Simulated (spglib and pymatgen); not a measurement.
## LaBiSe2O in P4/nmm

```cif
data_Bi2La2O2Se4
_chemical_formula_sum 'La2 Bi2 Se4 O2'
_space_group_name_H-M_alt 'P4/nmm :1'
_space_group_IT_number 129
_space_group_name_Hall 'P 4ab 2ab -1ab'
_cell_length_a 4.15404
_cell_length_b 4.15404
_cell_length_c 14.84367
_cell_angle_alpha 90.000
_cell_angle_beta 90.000
_cell_angle_gamma 90.000
loop_
_space_group_symop_operation_xyz
  'x, y, z'
  '-y+1/2, x+1/2, z'
  '-x, -y, z'
  'y+1/2, -x+1/2, z'
  'x+1/2, -y+1/2, -z'
  '-y, -x, -z'
  '-x+1/2, y+1/2, -z'
  'y, x, -z'
  '-x+1/2, -y+1/2, -z'
  'y, -x, -z'
  'x+1/2, y+1/2, -z'
  '-y, x, -z'
  '-x, y, z'
  'y+1/2, x+1/2, z'
  'x, -y, z'
  '-y+1/2, -x+1/2, z'
loop_
_atom_site_label
_atom_site_type_symbol
_atom_site_symmetry_multiplicity
_atom_site_Wyckoff_symbol
_atom_site_fract_x
_atom_site_fract_y
_atom_site_fract_z
_atom_site_occupancy
La1 La 2 c 0.50000 0.00000 0.08167 1
Bi1 Bi 2 c 0.00000 0.50000 0.36734 1
Se1 Se 2 c 0.00000 0.50000 0.18844 1
Se2 Se 2 c 0.50000 0.00000 0.39332 1
O1 O 2 a 0.00000 0.00000 0.00000 1
```

### Question
Decompose the zone-centre vibrations into irreducible representations and say which are IR or Raman active.

### Answer
Point group 4/mmm, 10 atoms in the primitive cell, 30 modes. Γ = 4A1g + B1g + 5Eg + 5A2u + 5Eu. Acoustic: A2u + Eu. IR active: 4A2u + 4Eu. Raman active: 4A1g + B1g + 5Eg. Silent: none. (Labels as in phonopy's character tables, standard setting.)

The structure is the DFT-relaxed one (GGA, GGA+U or r2SCAN) of Materials Project entry mp-1078431. By spglib and pymatgen, symprec 0.01 Å.
